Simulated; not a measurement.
# 2H-HfBr2 monolayer in a perpendicular field, part 2 of 2

What dipole does a perpendicular field induce in the 2H-HfBr2 monolayer, and does the gap follow? A positive field points along +c.

Plane-wave DFT, PBE-D3(BJ), built-in PAW.

So far. Step 2 (Relaxation): The lattice constant a goes from 3.798 to 3.462 Å.

### Step 3. Atoms held, field 0

A sawtooth potential applies the field, turning back in the middle of the vacuum. With the dipole correction the typed value is the field outside the slab. The induced dipole is small, so the SCF threshold is tight.

The cell differs from the one that the last finished run ended in (c 38.442 → 21.707 Å).

The input, input.yaml:

```yaml
crystal:
  lattice:
    - [3.4622161885, 0.0, 0.0]
    - [-1.7311080942, 2.9983671726, 0.0]
    - [0.0, 0.0, 21.7073163269]
  atoms:
    - { symbol: Br, position: [0.3333333333, 0.6666666667, 0.4146067558] }
    - { symbol: Hf, position: [0.0, 0.0, 0.5] }
    - { symbol: Br, position: [0.3333333333, 0.6666666667, 0.5853932442] }
kpoints:
  mp_grid: { grid: [12, 12, 1] }
  band_path:
    path: [[0, 0, 0], [0.5, 0, 0], [0.33333333, 0.33333333, 0], [0, 0, 0]]
    npoints: 16
hamiltonian:
  xc: pbe
  dispersion: d3bj
scf:
  occupations: { method: fermi_dirac, width: 0.02585 }
  convergence: { dr2_threshold: 1.0e-10 }
efield:
  axis: 3
  dipole_correction: true
  ramp_position: 0.97
  ramp_width: 0.06
  amplitude: 0
output:
  dos: { projected: true, e_range: [-6, 5] }
  write_potential: true
  write_density: true
  volumetric_format: npy
  elf: true
```

Command:

```bash
> dft run input.yaml --threads 2 --pin off --max-ram 3072MiB --backend cpu --events-out ev --progress --plain --runs-dir out
```

Numbers of over 12 decimals in the logs are rounded to 6 here.

Output:

```text
[...]
Crystal: 3 atoms, lattice volume = 225.344 Å³
Basis set: ecut = 420 eV, 4387 PW (Γ)
Bands: 24, of which v1, the nominal top of the filled ones, is band 20 counted from 1 (19 counted from 0)
Symmetry: 6 space group operations
k-points: 19 of 144 (time reversal used)
[...]
SCF iter   1: F=—  HF=-21291.871350 eV  |F-HF|=—  |Δ(HF+E_count)|=         —  Δρ=2.98e-3  dr2=4.64e-2  ethr=1.77e-3  p=0.000 e·Å  D=2.00e-14 V/Å  ΔV_dip=-0.00 eV  dr2_dipole=1.26e-8  V_vac-E_F(+/−)=2.63/2.63 eV  ⟨swp⟩=9.2  Hψ=2497  notcnv=0
efield: sawtooth ramp at fractional position 0.9700 (set: `efield.ramp_position`, or a place that a band, a saddle search or an elastic batch's reference lends), width 0.0600; the density the first Hamiltonian is built on has a dipole p = 0.000 e·Å; the dipole correction subtracts the counter field D = 2.00e-14 V/Å, which shifts the + side's vacuum level by -0.00 eV against the − side's; the planar-averaged density in the ramp window peaks in size at 1.6e-5 e/Å³
[...]
SCF iter   2: F=—  HF=-21291.872894 eV  |F-HF|=—  |Δ(HF+E_count)|=   1.54e-3  Δρ=2.28e-3  dr2=5.74e-2  ethr=1.16e-4  p=0.000 e·Å  D=7.11e-5 V/Å  ΔV_dip=-0.00 eV  dr2_dipole=1.46e-7  V_vac-E_F(+/−)=3.18/3.18 eV  ⟨swp⟩=3.1  Hψ=1047  notcnv=0
[...]
SCF iter  11: F=-21291.863167 eV  HF=-21291.863167 eV  |F-HF|=2.40e-10  |Δ(HF+E_count)|=  6.15e-10  Δρ=9.38e-8  dr2=2.53e-11  ethr=1.00e-12  p=0.000 e·Å  D=2.47e-8 V/Å  ΔV_dip=-0.00 eV  dr2_dipole=4.35e-19  V_vac-E_F(+/−)=2.99/2.99 eV  ⟨swp⟩=4.3  Hψ=1613  notcnv=0
SCF 1 converged in 11 iterations: F = -21291.863167 eV  dr2 = 2.53e-11
[...]
NSCF: frozen V_eff on 49 k-points
efield: sawtooth ramp at fractional position 0.9700 (kept from the solve that this one continues, or follows in the run), width 0.0600; the density the first Hamiltonian is built on has a dipole p = 0.000 e·Å; the dipole correction subtracts the counter field D = 2.47e-8 V/Å, which shifts the + side's vacuum level by -0.00 eV against the − side's; the planar-averaged density in the ramp window peaks in size at 7.7e-9 e/Å³
WARN: The output density's exchange-correlation potential varies sharply where the density is thin. Do not read a vacuum level from v_tot or v_xc, or from such a field of the output density. On a cell that repeats whose density bears no net charge and no dipole along the vacuum's axis use v_es (v_loc + v_h of the components); under efield.dipole_correction with no amplitude use v_es + v_field, which holds any externa [...]
SCF converged after 11 iterations
Free energy (F): -21291.863167 eV
[...]
Internal energy: -21291.863167 eV  (E = F + TS)
E sigma→0 (E₀):  -21291.863167 eV
Fermi energy:    1.811006 eV
Dipole field:    D = 0.000000 V/Å  (p = 0.000000 e·Å, saw-weighted, corrected)
Work function:   Φ+ = 2.9934 eV   Φ− = 2.9934 eV
Levels:          The Fermi level and band energies are counted from a zero that moves with the ramp; work functions are not
[...]
--- Band table (eV; the first three rows and the last of 19) ---
  k-point 0: bands = [... 16 lower, -2.3644, -2.0883, -2.0883, 0.4868, 2.7370, 2.7370, 3.0389, 3.5352]
  k-point 1: bands = [... 16 lower, -2.3757, -2.3576, -2.1958, 0.5279, 2.5586, 2.8122, 3.4094, 3.4317]
  k-point 2: bands = [... 16 lower, -2.9807, -2.4647, -2.4146, 0.5639, 2.3243, 3.0644, 3.3351, 3.9282]
  k-point 18: bands = [... 16 lower, -4.3826, -4.3286, -3.6374, 1.4100, 3.4424, 3.7835, 4.1131, 5.2914]
```

It took 9.4 s on 2 threads of Arm Neoverse V2, shared host; peak memory 0.47 GiB; 18 s of CPU time.

Reading the cycles: dr2 is the Hartree energy of the density residual (eV), the measure of convergence; HF is the Harris–Foulkes estimate of the energy, which meets the free energy F at convergence.

Numbers from this step:

```yaml
dipole_along_the_normal: 3.18e-8 e·Å
gap_along_the_path: 0.8100 eV
smallest_direct_gap_along_the_path: 1.633 eV
ionisation_energy_upper_face: 3.394 eV
electron_affinity_upper_face: 2.584 eV
gap_the_smaller_of_path_and_mesh: 0.8100 eV
```

Running mean over a fixed 2.7 Å (it still follows the layers) of the planar mean; the ramp of the sawtooth is left out. The electron's electrostatic potential energy less the Fermi level by z:

| z (Å) | electron's electrostatic potential energy less the Fermi level (eV) |
| --- | --- |
| 2.89 | 2.99 |
| 3.33 | 2.99 |
| 3.76 | 2.99 |
| 4.20 | 2.99 |
| 4.63 | 2.99 |
| 5.07 | 2.99 |
| 5.50 | 2.98 |
| 5.93 | 2.96 |
| 6.37 | 2.88 |
| 6.80 | 2.56 |
| 7.24 | 1.27 |
| 7.67 | -1.21 |
| 8.10 | -3.64 |
| 8.54 | -5.12 |
| 8.97 | -6.65 |
| 9.41 | -8.72 |
| 9.84 | -10.2 |
| 10.27 | -9.91 |
| 10.71 | -8.64 |
| 11.00 | -8.64 |
| 11.43 | -9.91 |
| 11.87 | -10.2 |
| 12.30 | -8.72 |
| 12.73 | -6.65 |
| 13.17 | -5.12 |
| 13.60 | -3.64 |
| 14.04 | -1.21 |
| 14.47 | 1.27 |
| 14.91 | 2.56 |
| 15.34 | 2.88 |
| 15.77 | 2.96 |
| 16.21 | 2.98 |
| 16.64 | 2.99 |
| 17.08 | 2.99 |
| 17.51 | 2.99 |
| 17.94 | 2.99 |
| 18.38 | 2.99 |
| 18.81 | 2.99 |

The density of states has structure finer than the step of the table below, so its rows give means over 0.2 eV, whole bins alone (the curve runs from -6 to 1.31 eV). Peaks (eV: height): -5.59: 5.77, -5.42: 12.0, -4.18: 4.99, -1.26: 7.04, 0.51: 3.52.

Density of states against energy, zero at the Fermi level of the run, which the smearing sets inside the gap; means over each step:

energy (eV), density of states (states/eV a cell) and a bar:
```
     -5.8        2.7 ##############
     -5.6        4.0 ####################
     -5.4        6.0 ##############################
     -5.2        3.9 ####################
     -5.0        3.1 ################
     -4.8        2.7 ##############
     -4.6        3.2 ################
     -4.4        3.1 ################
     -4.2        2.5 #############
     -4.0        0.6 ###
     -3.8        0.0 
     -3.6        0.0 
     -3.4        0.0 
     -3.2        0.0 
     -3.0        0.0 
     -2.8        0.0 
     -2.6        0.0 
     -2.4        0.0 
     -2.2        0.0 
     -2.0        0.0 
     -1.8        0.0 
     -1.6        1.8 #########
     -1.4        2.6 #############
     -1.2        2.7 ##############
     -1.0        0.8 ####
     -0.8        0.6 ###
     -0.6        0.4 ##
     -0.4        0.1 
     -0.2        0.0 
      0.0        0.0 
      0.2        0.0 
      0.4        0.7 ####
      0.6        2.0 ##########
      0.8        1.2 ######
      1.0        1.3 #######
      1.2        1.4 #######
```

Projected DOS per atom over height of the atomic layer and energy from the Fermi level. Layers: Br Hf Br from below.

Ten even steps from '_' (0.00 states/eV) to '@' (2.57 states/eV), each cell a mean:
```
__--__
__--__
__--__
______
______
__..__
__::__
__@@__
__**__
______
______
______
______
______
______
______
--__--
++..++
==..==
**..**
%%::%%
==..==
```
Columns: height of the atomic layer (Å) from 9 to 12.7; rows upwards: energy from the Fermi level (eV) from -5.96 to 1.24.

The electronic bands at the labelled points (eV, zero at the Fermi level of the run, which the smearing sets inside the gap):

| point | band 17 | band 18 | band 19 | band 20 | band 21 | band 22 | band 23 | band 24 |
| --- | --- | --- | --- | --- | --- | --- | --- | --- |
| Γ | -4.18 | -3.90 | -3.90 | -1.32 | 0.93 | 0.93 | 1.23 | 1.72 |
| halfway | -5.27 | -4.60 | -4.29 | -1.39 | 0.67 | 1.60 | 1.72 | 2.40 |
| M | -5.41 | -5.14 | -4.47 | -1.70 | 1.83 | 1.87 | 2.73 | 3.36 |
| halfway | -5.69 | -5.44 | -5.39 | -1.10 | 1.95 | 2.07 | 2.76 | 2.78 |
| K | -6.19 | -6.14 | -5.45 | -0.40 | 1.63 | 1.97 | 2.30 | 3.48 |
| halfway | -5.59 | -4.78 | -4.69 | -1.23 | 0.50 | 1.83 | 2.24 | 2.38 |
| Γ | -4.18 | -3.90 | -3.90 | -1.32 | 0.93 | 0.93 | 1.23 | 1.72 |

Electrostatic potential energy in the ca plane at fractional y = 0.667, with atoms of Br within 0.2 Å of it. With pseudopotentials it is smooth inside the atoms' cores, unlike the true potential.

Ten even steps from '0' (-67 eV) to '9' (5 eV), each cell a mean:
```
99999999999999999999999877899999999999999999
99999999999999999999999877899999999999999999
99999999999999999999999888899999999999999999
99999999999999999986689988998668999999999999
99999999999999999830048999984003899999999999
99999999999999999710017999971001799999999999
99999999999999999710027999972001799999999999
99999999999999999863368999986336999999999999
99999999999999999998899888899889999999999999
```
Columns run along c (16.0 Å, from fractional 0.09 to 0.83 of the cell; values clipped at the 3rd and 97th percentile), rows up along a (3.5 Å). Atoms in or near the plane, at fractional coordinates: Br at (0.41, 0.33), Br at (0.59, 0.33).

Valence density in the ca plane at fractional y = 0.667, with atoms of Br within 0.2 Å of it. It is the smooth field of the valence electrons, not physical close to the nuclei.

Values in units of 1e-1 e/Å³, 5 rows by 16 columns, each cell a mean:
```
0.0 0.0 0.0 0.0 0.0 0.1 0.6 1.4 3.2 4.0 1.4 0.8 0.1 0.0 0.0 0.0
0.0 0.0 0.0 0.0 0.0 0.1 1.8 3.7 2.7 2.9 3.5 2.4 0.2 0.0 0.0 0.0
0.0 0.0 0.0 0.0 0.0 0.4 6.9 9.2 3.5 2.5 8.9 8.0 0.8 0.0 0.0 0.0
0.0 0.0 0.0 0.0 0.0 0.5 7.7 7.6 3.9 2.7 8.0 8.2 1.0 0.0 0.0 0.0
0.0 0.0 0.0 0.0 0.0 0.2 3.7 6.9 2.7 2.4 6.3 4.8 0.4 0.0 0.0 0.0
```
Columns run along c (16.0 Å, from fractional 0.09 to 0.83 of the cell), rows up along a (3.5 Å). Atoms in or near the plane, at fractional coordinates: Br at (0.41, 0.33), Br at (0.59, 0.33).

ELF in the ca plane at fractional y = 0.667, with atoms of Br within 0.2 Å of it. It is the smooth field of the valence electrons, not physical close to the nuclei.

Ten even steps from '0' (0.00) to '9' (0.90), each cell a mean:
```
00000000000000000123321122112332100000000000
00000000000000000001110133101110000000000000
00000000000000012456642122125665420000000000
00000000000000136899986211268999863100000000
00000000000001368994588411488559986310000000
00000000000001369960058511585006996310000000
00000000000001368971168511586117986310000000
00000000000000257998897311379889975200000000
00000000000000024788874111147888742000000000
```
Columns run along c (16.0 Å, from fractional 0.09 to 0.83 of the cell), rows up along a (3.5 Å). Atoms in or near the plane, at fractional coordinates: Br at (0.41, 0.33), Br at (0.59, 0.33).

The gap is 0.81 eV, with the valence edge 3.39 eV and the conduction edge 2.58 eV under the upper vacuum level. Spin-orbit coupling, left out in this run, matters for the bands of elements this heavy.

### Step 4. Single point, field 0.1 V/Å

input.yaml, as its differences from that of step 3:

```diff
@@ -25,5 +25,4 @@
   ramp_width: 0.06
-  amplitude: 0
+  amplitude: 0.1
 output:
-  dos: { projected: true, e_range: [-6, 5] }
   write_potential: true
@@ -31,2 +30 @@
   volumetric_format: npy
-  elf: true
```

Output:

```text
[...]
Crystal: 3 atoms, lattice volume = 225.344 Å³
Basis set: ecut = 420 eV, 4387 PW (Γ)
Bands: 24, of which v1, the nominal top of the filled ones, is band 20 counted from 1 (19 counted from 0)
Symmetry: 6 space group operations
k-points: 19 of 144 (time reversal used)
[...]
--- Band table (eV; the first three rows and the last of 19) ---
  k-point 0: bands = [... 16 lower, -2.3661, -2.0880, -2.0880, 0.4860, 2.7363, 2.7363, 3.0338, 3.5346]
  k-point 1: bands = [... 16 lower, -2.3779, -2.3576, -2.1950, 0.5271, 2.5574, 2.8116, 3.3931, 3.4387]
  k-point 2: bands = [... 16 lower, -2.9810, -2.4705, -2.4101, 0.5632, 2.3229, 3.0638, 3.3326, 3.9275]
  k-point 18: bands = [... 16 lower, -4.3839, -4.3289, -3.6374, 1.4093, 3.4417, 3.7828, 4.1123, 5.2907]
[key lines of the parts left out:]
SCF converged after 13 iterations
Free energy (F): -21291.864760 eV
Fermi energy:    1.810007 eV
Dipole field:    D = 0.025589 V/Å  (p = 0.031866 e·Å, saw-weighted, corrected)
```

Run time: 10 s. Hardware: 2 threads; peak memory 0.44 GiB.

The dipole is 0.0319 e·Å, and the gap 0.809 eV.

### Step 5. Single point, field -0.1 V/Å

input.yaml, as its differences from that of step 4:

```diff
@@ -25,3 +25,3 @@
   ramp_width: 0.06
-  amplitude: 0.1
+  amplitude: -0.1
 output:
```

Output:

```text
[...]
Crystal: 3 atoms, lattice volume = 225.344 Å³
Basis set: ecut = 420 eV, 4387 PW (Γ)
Bands: 24, of which v1, the nominal top of the filled ones, is band 20 counted from 1 (19 counted from 0)
Symmetry: 6 space group operations
k-points: 19 of 144 (time reversal used)
[...]
--- Band table (eV; the first three rows and the last of 19) ---
  k-point 0: bands = [... 16 lower, -2.3661, -2.0880, -2.0880, 0.4860, 2.7363, 2.7363, 3.0338, 3.5346]
  k-point 1: bands = [... 16 lower, -2.3779, -2.3576, -2.1950, 0.5271, 2.5574, 2.8116, 3.3931, 3.4387]
  k-point 2: bands = [... 16 lower, -2.9810, -2.4705, -2.4101, 0.5632, 2.3229, 3.0638, 3.3326, 3.9275]
  k-point 18: bands = [... 16 lower, -4.3839, -4.3289, -3.6374, 1.4093, 3.4417, 3.7828, 4.1123, 5.2907]
[key lines of the parts left out:]
SCF converged after 13 iterations
Free energy (F): -21291.864760 eV
Fermi energy:    1.810008 eV
Dipole field:    D = -0.025589 V/Å  (p = -0.031866 e·Å, saw-weighted, corrected)
```

Run time: 9.9 s. Hardware: 2 threads; peak memory 0.44 GiB; 20 s of CPU time.

The dipole is -0.0319 e·Å, and the gap 0.809 eV.

### Step 6. Response, atoms held

This step: plane-wave DFT, PBE-D3(BJ), built-in PAW; response to a field along the normal, atoms held.

The dipoles give the slope, and the difference of two potentials shows where the field is screened.

This step gave:

- equivalent conductor thickness p/(ε₀AE): 5.555 Å
- distance between the outer atoms: 3.707 Å

The dipole of the cell by applied field:

| applied field (V/Å) | dipole of the cell (e·Å) |
| --- | --- |
| -0.1000 | -0.0319 |
| 0.0000 | 0 |
| 0.1000 | 0.0319 |

Local field over the applied field, running mean. From the potentials at -0.1 and 0.1 V/Å; running mean over 2.5 Å. Table of local field over applied field by z:

| z (Å) | local field over applied field |
| --- | --- |
| 4.5 | 0.998 |
| 5.0 | 0.995 |
| 5.5 | 0.986 |
| 6.0 | 0.965 |
| 6.5 | 0.914 |
| 7.0 | 0.810 |
| 7.5 | 0.656 |
| 8.0 | 0.482 |
| 8.5 | 0.314 |
| 9.0 | 0.188 |
| 9.5 | 0.118 |
| 10.0 | 0.0978 |
| 10.5 | 0.106 |
| 11.0 | 0.110 |
| 11.5 | 0.0997 |
| 12.0 | 0.104 |
| 12.5 | 0.153 |
| 13.0 | 0.255 |
| 13.5 | 0.410 |
| 14.0 | 0.585 |
| 14.5 | 0.751 |
| 15.0 | 0.878 |
| 15.5 | 0.949 |
| 16.0 | 0.980 |
| 16.5 | 0.992 |
| 17.0 | 0.997 |
| 17.5 | 0.999 |

Electrons, planar mean, per unit field. Induced electron density against z:

| z (Å) | induced electron density (e/Å³ per V/Å) |
| --- | --- |
| 4.05 | 4.3e-6 |
| 4.49 | 9.6e-6 |
| 4.78 | 1.6e-5 |
| 5.21 | 3.7e-5 |
| 5.50 | 6.4e-5 |
| 5.93 | 1.4e-4 |
| 6.22 | 2.5e-4 |
| 6.66 | 5.5e-4 |
| 6.95 | 9.4e-4 |
| 7.38 | 0.00195 |
| 7.67 | 0.00289 |
| 8.10 | 0.00353 |
| 8.39 | 0.00249 |
| 8.83 | 0.00109 |
| 9.26 | 4.8e-4 |
| 9.55 | -3.9e-4 |
| 9.99 | -9.3e-4 |
| 10.27 | 6.7e-5 |
| 10.71 | 3.1e-4 |
| 11.00 | -3.1e-4 |
| 11.43 | -6.7e-5 |
| 11.72 | 9.3e-4 |
| 12.16 | 3.9e-4 |
| 12.45 | -4.8e-4 |
| 12.88 | -0.00109 |
| 13.31 | -0.00249 |
| 13.60 | -0.00353 |
| 14.04 | -0.00289 |
| 14.33 | -0.00195 |
| 14.76 | -9.4e-4 |
| 15.05 | -5.5e-4 |
| 15.48 | -2.5e-4 |
| 15.77 | -1.4e-4 |
| 16.21 | -6.4e-5 |
| 16.50 | -3.7e-5 |
| 16.93 | -1.6e-5 |
| 17.22 | -9.6e-6 |
| 17.66 | -4.3e-6 |

The smaller of the gaps on the path and on the k-mesh, counted as 0 under 0.03 eV. The gap stays at 0.810 eV for applied field from -0.1 to 0.1 V/Å.

By hand: between -0.1 and 0.1 V/Å the dipole changes by 0.06373 e·Å, a slope of 0.3187 e·Å²/V. A perfect conductor of thickness t has p = ε₀AEt, so t = 180.95 × 0.3187 / 10.381 = 5.55 Å (e/ε₀ = 180.95 V·Å, A in Å²).

The induced dipole is that of a conductor 5.55 Å thick.

### Step 7. Outcome

```yaml
gap_without_field: 0.810 eV
ionisation_energy_upper_face: 3.39 eV
electron_affinity_upper_face: 2.58 eV
equivalent_conductor_thickness_atoms_held: 5.55 Å
```

The induced dipole equals that of a perfect conductor 5.55 Å thick, while the outer atoms lie 3.71 Å apart; an out-of-plane ε follows only once a thickness t is chosen, by 1 − 1/ε = 5.55 Å / t. The gap stays within 0.01 eV of 0.81 eV over the fields run, up to 0.1 V/Å in size. Semilocal functionals give gaps that are too small, and excitons are not included. Spin-orbit coupling is left out, which matters for the bands of elements this heavy.

[Logs are printed without paths, hosts, clocks, repeated set-up lines and the standing remarks that a program may print on its own settings, such as how far it seeks lower states.]

[Hosts, paths, dates, database ids (printed as entryN), source tags and the programs' standing remarks are cut or masked in the printed files.]

[Maps of the electrostatic potential energy from the program leave out the sawtooth potential of an applied field or a dipole correction, so their vacuum need not be flat; planar profiles and work functions include it.]

[The density of states shown here was stored with 400 of the rows of the run's finer table, so its peaks can read low, often by over a quarter, or be missed, and its means over a window can be off by a tenth or more.]
